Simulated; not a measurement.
Dissociation curve of SH, doublet.

CASSCF(7,5)/def2-SVP.

The active space was taken from AVAS on the full valence shells. The lowest solution found at each distance is kept, so the active orbitals can change their character along the curve. Natural occupation numbers of the active orbitals:

```json
[
 {"R / Å": "1.02", "occupations": "2.00 2.00 1.99 1.00 0.02"},
 {"R / Å": "1.07", "occupations": "2.00 2.00 1.99 1.00 0.02"},
 {"R / Å": "1.16", "occupations": "2.00 1.99 1.99 1.00 0.02"},
 {"R / Å": "1.22", "occupations": "2.00 2.00 1.98 1.00 0.02"},
 {"R / Å": "1.24", "occupations": "2.00 2.00 1.98 1.00 0.02"},
 {"R / Å": "1.34", "occupations": "2.00 2.00 1.98 1.00 0.03"},
 {"R / Å": "1.35", "occupations": "2.00 2.00 1.98 1.00 0.03"},
 {"R / Å": "1.39", "occupations": "2.00 2.00 1.97 1.00 0.03"},
 {"R / Å": "1.42", "occupations": "2.00 2.00 1.97 1.00 0.03"},
 {"R / Å": "1.45", "occupations": "2.00 2.00 1.97 1.00 0.04"},
 {"R / Å": "1.55", "occupations": "2.00 2.00 1.95 1.00 0.05"},
 {"R / Å": "1.65", "occupations": "2.00 2.00 1.94 1.00 0.07"},
 {"R / Å": "1.82", "occupations": "2.00 2.00 1.89 1.00 0.11"},
 {"R / Å": "2.01", "occupations": "2.00 2.00 1.82 1.00 0.18"},
 {"R / Å": "2.25", "occupations": "2.00 2.00 1.69 1.00 0.31"},
 {"R / Å": "2.42", "occupations": "2.00 2.00 1.58 1.00 0.42"},
 {"R / Å": "2.69", "occupations": "2.00 2.00 1.41 1.00 0.59"},
 {"R / Å": "2.95", "occupations": "2.00 2.00 1.27 1.00 0.73"},
 {"R / Å": "3.27", "occupations": "2.00 2.00 1.17 1.00 0.83"},
 {"R / Å": "3.66", "occupations": "2.00 2.00 1.09 1.00 0.91"},
 {"R / Å": "4.05", "occupations": "2.00 2.00 1.05 1.00 0.95"},
 {"R / Å": "4.74", "occupations": "2.00 2.00 1.01 1.00 0.99"}
]
```

The scan ran from 1.02 to 5.35 Å; beyond the distances shown full CI changes its symmetry label.
